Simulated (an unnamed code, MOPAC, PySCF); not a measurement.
Dimer: CH5NSe (SMILES C[Se]N) (first 8 atoms) with CH4 (SMILES C); geometry from B3LYP-D3(BJ)/def2-TZVP, rigid monomers moved along the line of their centres of mass till N3···H13 is 3.90 Å.
(charge 0, multiplicity 1):
```xyz
13

C     -1.515    -0.576    -0.869
Se    -1.016    -0.373     1.025
N      0.717    -1.039     1.047
H     -1.487    -1.624    -1.156
H     -2.534    -0.201    -0.962
H     -0.853     0.015    -1.499
H      0.741    -2.011     0.764
H      1.327    -0.496     0.448
C      0.306     0.093     5.677
H      0.047     1.126     5.448
H      0.859     0.055     6.615
H     -0.608    -0.494     5.771
H      0.914    -0.314     4.870
```

Counterpoise-corrected where a basis set is named; no monomer relaxation. Rows marked so take none.

Cores are frozen in the correlated methods. Filled d and f shells under p-block atoms count as core. Rows in 6-31G* carry no dispersion term and start afresh at each structure (6-31G* with six Cartesian d functions); the Pople sets are all-electron and without relativity. MP2/6-31G* freezes PySCF's default core, which leaves 3d correlated. The state that AM1, PM3 reach isn't checked.

Run with the unnamed code (Gaussian basis) for Hartree–Fock, density functionals and correlated methods; MOPAC for AM1, PM3 (differences of heats of formation); PySCF for 6-31G* rows, the dispersion terms.

Other levels give for the interaction energy: PBE/def2-TZVPPD -0.22; B3LYP/def2-TZVPPD 0.05; B3LYP-D3(BJ)/def2-TZVPPD -0.39; wB97M-V/def2-TZVPPD -0.39; CCSD(T)/aug-cc-pVDZ -0.39 kcal/mol.

Common cheap choices:

```json
[
 {"level": "AM1", "interaction energy (kcal/mol)": "0.01"},
 {"level": "PM3", "interaction energy (kcal/mol)": "-0.06"},
 {"level": "HF/6-31G*", "interaction energy (kcal/mol)": "-0.04"},
 {"level": "BP86/6-31G* (no counterpoise)", "interaction energy (kcal/mol)": "-0.01"},
 {"level": "B3LYP/6-31G*", "interaction energy (kcal/mol)": "0.02"},
 {"level": "M06-2X/6-31G* (no counterpoise)", "interaction energy (kcal/mol)": "-0.45"},
 {"level": "MP2/6-31G*", "interaction energy (kcal/mol)": "-0.21"},
 {"level": "MP2/6-31G* (no counterpoise)", "interaction energy (kcal/mol)": "-0.41"}
]
```

The unnamed code is a quantum-chemistry and plane-wave program.
